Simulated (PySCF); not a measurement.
Gas-phase reaction: 2 H₂Te + C₄H₈ (isobutene) = 2 Te(CH₃)₂

Computed with PySCF (xtb for GFN2) and rigid-rotor harmonic-oscillator thermochemistry at 1 bar. † marks an energy on the PBE0/def2-TZVP geometry and frequencies; other levels use their own. MP2 freezes the core. All species are closed-shell singlets. B3LYP is the form with VWN-RPA correlation. Te: scalar-relativistic def2 core potential, no spin-orbit coupling. MP2 isn't extrapolated to the basis-set limit; its ΔH°(298 K) is -27.1 kJ in def2-SVP and -91.6 kJ in def2-TZVPP. The harmonic model lacks anharmonicity and excited electronic states, which grow with temperature; levels with a mode under 35 cm⁻¹ are left out. Internal rotation in C₄H₈ (isobutene) is treated as a harmonic vibration of one conformer, which makes the entropy rough. Soft modes under 120 cm⁻¹ make the harmonic entropy rough for Te(CH₃)₂.

ΔH° and ΔS° at 298 K: B3LYP/def2-TZVP† -49 kJ, -118 J/K; BLYP/def2-TZVP† -45 kJ, -118 J/K; GFN2-xTB 45 kJ, -119 J/K; M06-2X/def2-TZVP† -82 kJ, -118 J/K; MP2/def2-SVP† -27 kJ, -118 J/K.

**Question.** With the heat capacities included, give log10 K (1 bar) at 500, 1000, 1200, 1800, 2000 K from B3LYP/def2-TZVP†, BLYP/def2-TZVP†, GFN2-xTB, M06-2X/def2-TZVP†, MP2/def2-SVP†.

**Answer.** 
```
T (K)  B3LYP/def2-TZVP†  BLYP/def2-TZVP†  GFN2-xTB  M06-2X/def2-TZVP†  MP2/def2-SVP†
-----  ----------------  ---------------  --------  -----------------  -------------
500                -1.0             -1.4     -10.9                2.4           -3.3
1000               -3.4             -3.6      -8.5               -1.7           -4.6
1200               -3.8             -4.0      -8.0               -2.4           -4.8
1800               -4.4             -4.5      -7.3               -3.4           -5.0
2000               -4.5             -4.6      -7.2               -3.6           -5.1
```
